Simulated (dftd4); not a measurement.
H₂Al, doublet, geometry from GFN2-xTB (such geometries of metal compounds can be far from the true shape) (the spin is typed, not shown lowest); D4 for wb97x run with dftd4.

dftd4 was given this input:
```
$ dftd4 mol.xyz --func wb97x --charge 0 --json dftd4.json --noedisp --property

# file mol.xyz
3

Al     0.09151166     0.02167577     0.06206642
H     -0.32072277    -1.44610830    -0.35174611
H     -0.86892878     1.16432324    -0.45511737
```

It wrote (shortened):

```
                    ____  _____ _____     ____  _  _
      -------------|  _ \|  ___|_   _|---|  _ \| || |------------
     |             | | | | |_    | | ___ | | | | || |_           |
     |             | |_| |  _|   | ||___|| |_| |__   _|          |
     |             |____/|_|     |_|     |____/   |_|            |
     |             ===================================           |
     |            E. Caldeweyher, S. Ehlert & S. Grimme          |
     |          Mulliken Center for Theoretical Chemistry        |
     |                    University of Bonn                     |
      -----------------------------------------------------------

Rational (Becke-Johnson) damping: wb97x-D4-ATM
---------------------
  s6         1.0000
  s8         0.5093
  s9         1.0000
  a1         0.0662
  a2         5.4487
 alp        16.0000
--------------------

Atomic data, radii in Ångström:
------------------------------------------------------
   Z          R(cov)      r4/r2   hardness         EN
------------------------------------------------------
  13 Al       1.5067     2.9910     0.2635     1.6100
   1 H        0.4267     1.0622     0.4726     2.2000
------------------------------------------------------

Atomic reference systems (in atomic units):
----------------------------------------------------------------------------
   Z        #      CN     q+Z       C6(AA)   #      CN     q+Z       C6(AA)
----------------------------------------------------------------------------
  13 Al     1  0.0000 13.0000     552.5530   2  0.8657 13.0371     439.2396
            3  1.7326 13.0508     252.6789   4  2.6154 13.0529     148.1048
   1 H      1  0.0000  1.0000       7.6362   2  0.8942  1.0000       3.0374
----------------------------------------------------------------------------

Atomic properties (in atomic units):
----------------------------------------------------------------------------
     #    Z              CN          q      C6(AA)        C8(AA)   alpha(0)
----------------------------------------------------------------------------
     1   13 Al       1.7462     0.0507    252.8665    24234.9695    37.1622
     2    1 H        0.8731    -0.0254      3.5555       42.9799     2.9524
     3    1 H        0.8731    -0.0254      3.5555       42.9799     2.9524
----------------------------------------------------------------------------

Molecular properties (in atomic units):
----------------------------------------
 molecular C6                 380.2088
 molecular C8               28257.2351
----------------------------------------

Dispersion energy:      -2.2199160086214E-03 Eh

[Info] JSON dump of results written to 'dftd4.json'
```
